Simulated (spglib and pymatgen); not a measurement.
```cif
data_Co6O16P4
_chemical_formula_sum 'Co6 P4 O16'
_space_group_name_H-M_alt 'P21/c'
_space_group_IT_number 14
_space_group_name_Hall '-P 2ybc'
_cell_length_a 5.90277
_cell_length_b 4.73395
_cell_length_c 10.23691
_cell_angle_alpha 90.000
_cell_angle_beta 91.469
_cell_angle_gamma 90.000
loop_
_atom_site_label
_atom_site_type_symbol
_atom_site_symmetry_multiplicity
_atom_site_Wyckoff_symbol
_atom_site_fract_x
_atom_site_fract_y
_atom_site_fract_z
_atom_site_occupancy
Co1 Co 2 b 0.50000 0.50000 0.50000 1
Co2 Co 4 e 0.23580 0.01673 0.27425 1
P1 P 4 e 0.25700 0.57148 0.09647 1
O1 O 4 e 0.52896 0.22226 0.33990 1
O2 O 4 e 0.75048 0.31353 0.04355 1
O3 O 4 e 0.27362 0.24945 0.10183 1
O4 O 4 e 0.06389 0.68374 0.17989 1
```

Do the factor-group analysis of the Γ-point phonons.

Point group 2/m, 26 atoms in the primitive cell, 78 modes. Γ = 18Ag + 18Bg + 21Au + 21Bu. Acoustic: Au + 2Bu. IR active: 20Au + 19Bu. Raman active: 18Ag + 18Bg. Silent: none. (Labels as in phonopy's character tables, standard setting.)

The structure is the DFT-relaxed one (GGA, GGA+U or r2SCAN) of Materials Project entry mp-561817. By spglib and pymatgen, symprec 0.01 Å.
